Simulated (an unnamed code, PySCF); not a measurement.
Species: NaH, charge 0, multiplicity 1. 
Geometry from a B3LYP-D3(BJ)/def2-TZVP (unnamed code) optimisation:
```xyz
2

Na     0.0000     0.0000    -0.1568
H      0.0000     0.0000     1.7252
```
Charge 0, spin multiplicity 1.

Property: atomisation energy (electronic, to ground-state atoms), in kcal/mol. Valence correlation only, unless marked. Open shells are spin-unrestricted. Spin-orbit coupling is left out. No relativistic terms. The coupled-cluster limit lacks core correlation, which all-electron functionals hold. CBS(X,Y): correlation extrapolated as X^-3; Hartree-Fock from the larger set.

```csv
level,program,atomisation energy (kcal/mol)
BLYP-D4/def2-TZVPD,unnamed code + dftd4,47.0
M06-L-D4/def2-TZVPD,PySCF + dftd4,50.8
M06-L/def2-TZVPD,PySCF,50.8
PBE0-D4/def2-TZVPD,unnamed code + dftd4,41.2
BHLYP-D4/def2-TZVPD,unnamed code + dftd4,43.9
BHLYP/def2-TZVPD,unnamed code,43.3
HSE06-D3(BJ)/def2-TZVPD,unnamed code + dftd3,41.0
HSE06-D4/def2-TZVPD,unnamed code + dftd4,41.1
LC-wPBE-D3(BJ)/def2-TZVPD,unnamed code + dftd3,42.3
LC-wPBE-D4/def2-TZVPD,unnamed code + dftd4,42.6
wB97X/def2-TZVPD,unnamed code,48.4
B2PLYP-D3(BJ)/def2-TZVPD,unnamed code + dftd3,?
CCSD/6-31G*,unnamed code,?
CCSD/def2-TZVPP,unnamed code,?
"CCSD(T)/CBS(def2-TZVPPD,def2-QZVPPD)",unnamed code,45.3
```

Some entries are withheld; supply them.


- B2PLYP-D3(BJ)/def2-TZVPD, atomisation energy (kcal/mol): 43.2
- CCSD/6-31G*, atomisation energy (kcal/mol): 35.4
- CCSD/def2-TZVPP, atomisation energy (kcal/mol): 43.8
